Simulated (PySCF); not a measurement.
Gas-phase reaction: SnCl2 + SnH3Cl = 2 SnHCl + HCl

Computed with PySCF (xtb for GFN2) and rigid-rotor harmonic-oscillator thermochemistry at 1 bar. † marks an energy on the PBE0/def2-TZVP geometry and frequencies; other levels use their own. MP2 and CCSD(T) freeze the core. All species are closed-shell singlets. Sn: scalar-relativistic def2 core potential, no spin-orbit coupling. SnH3Cl, SnHCl: computed as isolated molecules; such fragments, hydroxides, amides, oligomers or adducts are transient or little studied in the gas. MP2 isn't extrapolated to the basis-set limit; its ΔH°(298 K) is 182.1 kJ in def2-SVP and 179.4 kJ in def2-TZVPP. CCSD(T) isn't extrapolated to the basis-set limit; its ΔH°(298 K) is 163.4 kJ in def2-SVP and 171.3 kJ in def2-TZVPP. The harmonic model lacks anharmonicity and excited electronic states, which grow with temperature; levels with a mode under 35 cm⁻¹ are left out. Soft modes under 120 cm⁻¹ make the harmonic entropy rough for SnCl2.

```tsv
level	ΔE electronic, kJ	ΔH°(298 K), kJ	ΔS°(298 K), J/K	ΔG°(1600 K), kJ
BLYP/def2-TZVP†	144	138	153	-99
CCSD(T)/def2-TZVPP†	178	171	153	-65
GFN2-xTB	58	49	152	-189
HF/def2-TZVP†	172	165	153	-71
MP2/def2-SVP†	189	182	153	-54
PBE0/def2-QZVP†	180	173	153	-63
PBE0/def2-SVP†	182	175	153	-61
PBE0/def2-TZVP	182	175	153	-61
r2SCAN/def2-TZVP†	191	185	153	-52
```
ΔH° is lowest at GFN2-xTB and highest at r2SCAN/def2-TZVP†. No reference value is set beside these.
